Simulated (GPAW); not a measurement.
Worked example: self-consistent single point of HfPd₂ (P1, 3 atoms in the cell) in GPAW

Method of the run: PBEsol, GPAW PAW datasets PBEsol (made by gpaw-setup) (plane waves; GPAW).

The input file:

```python
from ase import Atoms
from ase.units import GPa
from gpaw import GPAW, PW, FermiDirac

atoms = Atoms(['Hf', 'Pd', 'Pd'],
              cell=[[-1.699630, 1.699630, 4.357085],
                    [1.699630, -1.699630, 4.357085],
                    [1.699630, 1.699630, -4.357085]],
              positions=[[0.023737, -0.003705, 0.029811],
                         [-0.020000, 0.019847, 2.933211],
                         [-0.003737, -0.016141, 5.751147]],
              pbc=True)

calc = GPAW(mode=PW(550),
            xc='PBEsol',
            kpts={'size': (6, 6, 8), 'gamma': True},
            occupations=FermiDirac(0.1),
            nbands=-9,
            convergence={'forces': 0.001},
            symmetry={'symmorphic': False, 'tolerance': 0.0005},
            maxiter=100,
            txt='-')

atoms.calc = calc

energy = atoms.get_potential_energy()
print('Energy (eV):', round(energy, 6))
forces = atoms.get_forces()
print('Forces (eV/Ang):')
print(forces.round(5))
stress = atoms.get_stress()
print('Stress (GPa, Voigt):', (stress / GPa).round(4))
```

Output, abridged:

```
Input parameters:
  convergence: {forces: 0.001}
  kpts: {gamma: True,
         size: (6, 6, 8)}
  maxiter: 100
  mode: {ecut: 550.0,
         name: pw}
  nbands: -9
  occupations: {fixmagmom: False,
                name: fermi-dirac,
                width: 0.1}
  symmetry: {symmorphic: False,
             tolerance: 0.0005}
  xc: PBEsol

species:
  Hf:
    name: Hafnium
    Z: 72.0
    valence: 12
    core: 60
    charge: 0.0
    file: Hf.PBEsol.gz

    # Using partial waves for Hf as LCAO basis

  Pd:
    name: Palladium
    Z: 46.0
    valence: 16
    core: 30
    charge: 0.0
    file: Pd.PBEsol.gz

    # Using partial waves for Pd as LCAO basis

Reference energy: -684083.575689  # eV

Spin-paired calculation

Convergence criteria:
 Maximum [total energy] change in last 3 cyles: 0.0005 eV / valence electron
 Maximum integral of absolute [dens]ity change: 0.0001 electrons / valence electron
 Maximum integral of absolute [eigenst]ate change: 4e-08 eV^2 / valence electron
 Maximum change in the atomic [forces] across last 2 cycles: 0.001 eV/Ang OR
Maximum error relative to the maximum force is below inf
 Maximum number of scf [iter]ations: 100

Symmetries present (total): 1
Symmetries with fractional translations: 0
288 k-points: 6 x 6 x 8 Monkhorst-Pack grid + [1/12,1/12,1/16]
148 k-points in the irreducible part of the Brillouin zone
       k-points in crystal coordinates                weights
   0:     0.00000000    0.00000000    0.00000000          1/288
   1:     0.00000000    0.00000000    0.12500000          2/288
   2:     0.00000000    0.00000000    0.25000000          2/288
   [... 7 lines left out ...]
          ...
 147:     0.50000000    0.50000000    0.50000000          1/288

Wave functions: Plane wave expansion
  Cutoff energy: 550.000 eV
  Number of coefficients (min, max): 1450, 1496
  Pulay-stress correction: 0.000000 eV/Ang^3 (de/decut=0.000000)

Occupation numbers: Fermi-Dirac:
  width: 0.1000  # eV

Eigensolver

Densities:
  Coarse grid: 27*27*27 grid
  Fine grid: 54*54*54 grid
  Total Charge: 0.000000

Density mixing:
  Method: separate
  Backend: pulay
  Linear mixing parameter: 0.05
  old densities: 5
  Damping of long wavelength oscillations: 50

Hamiltonian:
  XC and Coulomb potentials evaluated on a 54*54*54 grid
  External potential:
    NoExternalPotential

XC parameters: PBEsol with 2 nearest neighbor stencil

Number of atoms: 3
Number of atomic orbitals: 37
Number of bands in calculation: 31
Number of valence electrons: 44
Bands to converge: occupied

Density initialized from atomic densities
  31 bands from LCAO basis set

Atomic positions and initial magnetic moments

Positions:
   0 Hf     0.023737   -0.003705    0.029811    ( 0.0000,  0.0000,  0.0000)
   1 Pd    -0.020000    0.019847    2.933211    ( 0.0000,  0.0000,  0.0000)
   2 Pd    -0.003737   -0.016141    5.751147    ( 0.0000,  0.0000,  0.0000)

Unit cell:
           periodic     x           y           z      points  spacing
  1. axis:    yes   -1.699630    1.699630    4.357085    27     0.1173
  2. axis:    yes    1.699630   -1.699630    4.357085    27     0.1173
  3. axis:    yes    1.699630    1.699630   -4.357085    27     0.0890

  Lengths:   4.976110   4.976110   4.976110
  Angles:  140.056359 140.056359  57.767736

Effective grid spacing dv^(1/3) = 0.1368

     iter     time        total  log10-change:
                         energy   eigst   dens  force
iter:   1 --:--:--   -25.288236
iter:   2 --:--:--   -22.610974   -1.23  -1.06
iter:   3 --:--:--   -20.153435   -0.83  -1.17
iter:   4 --:--:--   -19.945529   -1.43  -1.47
iter:   5 --:--:--   -19.759151   -1.62  -1.63
iter:   6 --:--:--   -19.732498   -2.11  -2.05
iter:   7 --:--:--   -19.719424   -2.45  -2.07
iter:   8 --:--:--   -19.695168   -2.44  -2.23
iter:   9 --:--:--   -19.682147   -3.31  -2.47
iter:  10 --:--:--   -19.681854c  -3.77  -2.86
iter:  11 --:--:--   -19.681863c  -4.39  -3.02
iter:  12 --:--:--   -19.681179c  -4.27  -3.24
iter:  13 --:--:--   -19.681083c  -5.02  -3.48
iter:  14 --:--:--   -19.681047c  -5.34  -3.51
iter:  15 --:--:--   -19.681087c  -5.46  -3.67
iter:  16 --:--:--   -19.681087c  -5.95  -3.77
iter:  17 --:--:--   -19.681079c  -6.03  -3.83
iter:  18 --:--:--   -19.681083c  -6.50  -3.93
iter:  19 --:--:--   -19.681071c  -6.29  -4.01c
iter:  20 --:--:--   -19.681065c  -6.65  -4.30c
iter:  21 --:--:--   -19.681065c  -7.43c -4.46c
iter:  22 --:--:--   -19.681072c  -7.05  -4.53c
iter:  23 --:--:--   -19.681072c  -8.08c -4.93c -2.30
iter:  24 --:--:--   -19.681071c  -8.79c -4.97c -2.91
iter:  25 --:--:--   -19.681071c  -8.89c -5.08c -2.91
iter:  26 --:--:--   -19.681070c  -8.49c -5.17c -3.10c

Converged after 26 iterations.

Dipole moment: (-0.312094, 0.305498, -1.234250) |e|*Ang

Energy contributions relative to reference atoms: (reference = -684083.575689)

Kinetic:         -6.832942
Potential:       -4.332088
External:        +0.000000
XC:              -7.820435
Entropy (-ST):   -0.057613
Local:           -0.666798
SIC:             +0.000000
--------------------------
Free energy:    -19.709877
Extrapolated:   -19.681070

Showing only first 2 kpts
 Kpt  Band  Eigenvalues  Occupancy
  0    20      8.53579    2.00000
  0    21      9.40432    1.99752
  0    22     11.56226    0.00000
  0    23     12.02950    0.00000

  1    20      8.37315    2.00000
  1    21      9.74075    1.93081
  1    22     11.67481    0.00000
  1    23     11.83676    0.00000

Fermi level: 10.07363

No gap
No difference between direct/indirect transitions
Energy (eV): -19.68107

Forces in eV/Ang:
  0 Hf   -0.22153    0.02396   -0.32215
  1 Pd    0.15835   -0.13493    0.17861
  2 Pd    0.06323    0.11094    0.14352

Stress tensor:
     0.013195     0.000262    -0.000207
     0.000262     0.013380     0.000117
    -0.000207     0.000117     0.020976
Stress (GPa, Voigt): [ 2.1141  2.1437  3.3607  0.0187 -0.0332  0.0419]
```

The run converged in 26 iterations. GPAW prints stress with tension positive.

The starting cell comes from a database of computed structures (which also holds hypothetical and non-ambient phases and stackings), without a prior relaxation at this level. Its atoms were displaced at random from the sites of space group no. 139. Spin-orbit coupling is off. Spin polarisation is off.

Cost on one core of a shared machine: roughly 9 min.
